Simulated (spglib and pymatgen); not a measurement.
```cif
data_Ba6Ce3O18Pb3
_chemical_formula_sum 'Ba6 Ce3 Pb3 O18'
_space_group_name_H-M_alt 'R-3 :H'
_space_group_IT_number 148
_space_group_name_Hall '-R 3'
_cell_length_a 6.24329
_cell_length_b 6.24329
_cell_length_c 15.17651
_cell_angle_alpha 90.000
_cell_angle_beta 90.000
_cell_angle_gamma 120.000
loop_
_atom_site_label
_atom_site_type_symbol
_atom_site_symmetry_multiplicity
_atom_site_Wyckoff_symbol
_atom_site_fract_x
_atom_site_fract_y
_atom_site_fract_z
_atom_site_occupancy
Ba1 Ba 6 c 0.00000 0.00000 0.24987 1
Ce1 Ce 3 b 0.00000 0.00000 0.50000 1
Pb1 Pb 3 a 0.00000 0.00000 0.00000 1
O1 O 18 f 0.11618 0.33129 0.08293 1
```

Question: Treat the ions as point charges Ba +2, Ce +4, Pb +4, O -2: what are the Madelung potentials and the lattice sum per formula unit?

Answer: Ewald energy -322.46 eV per Ba2CePbO6 (-31113 kJ/mol). Potentials: Ba (6c) -18.03 V, Ce (3b) -39.63 V, Pb (3a) -40.30 V, O (18f) 21.09 V (zero of potential: the cell average). This is the point-charge term alone, without repulsion, polarisation or covalency.

Coordinates from mp-1228392 of the Materials Project (computed, not measured). By spglib and pymatgen, symprec 0.01 Å.
